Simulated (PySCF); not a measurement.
C₃H₇FOSi. Atoms are numbered in the order given.

```xyz
13

C     -2.4663     0.4929    -0.3989
Si    -1.0123    -0.1775     0.5691
C      0.5564     0.0017    -0.5324
F      0.6081     1.2987    -1.0117
C      1.8162    -0.3104     0.2199
O      2.0644    -1.3865     0.6930
H     -2.2414     1.5125    -0.7463
H     -2.6760    -0.1330    -1.2797
H     -3.3739     0.5285     0.2223
H     -0.7738     0.6196     1.8095
H     -1.1650    -1.6187     0.9196
H      0.4744    -0.6974    -1.3859
H      2.5020     0.5722     0.3215
```
Charge 0, spin multiplicity 1.

Coordinates come from a PBE0-D3(BJ)/def2-SVP optimisation. The structure was generated by enumeration; whether it is a known compound was not checked. The values are those of a single conformer.

Level of theory: PBE0-D3(BJ)/def2-SVP (PySCF).

Frequencies are harmonic and unscaled.

```csv
mode,ν (cm⁻¹),IR (km/mol),moving atoms (share of kinetic energy)
1,54,1.2,"H 30 %, C 27 %, Si 21 %, O 17 %"
2,90,8.1,"O 40 %, C 23 %, H 21 %, F 11 %"
3,135,5.8,"C 41 %, H 36 %, F 16 %"
4,152,0.2,H 92 %
5,196,4.5,"C 29 %, O 22 %, H 19 %, Si 18 %, F 13 %"
6,268,7.9,"F 35 %, H 24 %, Si 23 %, C 15 %"
7,365,24.1,"C 44 %, F 25 %, H 19 %"
8,484,7.9,"H 80 %, Si 12 %"
9,557,10.3,"O 34 %, F 24 %, C 22 %, H 20 %"
10,584,2.7,"H 49 %, C 26 %, Si 16 %"
11,688,4.7,"H 55 %, C 33 %"
12,722,16.0,"H 62 %, C 28 %, Si 8 %"
13,745,29.0,"H 37 %, C 34 %, Si 27 %"
14,878,47.5,"H 77 %, C 17 %"
15,891,183.7,"H 77 %, Si 12 %, C 11 %"
16,937,45.0,H 90 %
17,951,48.4,"H 76 %, C 18 %"
18,1084,89.8,"C 80 %, H 16 %"
19,1116,51.0,"C 53 %, F 30 %, H 16 %"
20,1162,32.3,"H 59 %, C 39 %"
21,1264,24.7,"H 78 %, C 21 %"
22,1292,2.3,"H 82 %, C 16 %"
23,1383,14.2,"H 74 %, C 18 %"
24,1427,6.1,H 96 %
25,1432,4.5,H 96 %
26,1877,168.3,"C 60 %, O 38 %"
27,2238,84.4,H 97 %
28,2254,86.9,H 96 %
29,2919,93.2,H 92 %
30,3063,1.0,H 97 %
31,3064,3.3,H 93 %
32,3171,1.1,"H 91 %, C 9 %"
33,3175,0.2,"H 91 %, C 9 %"
```
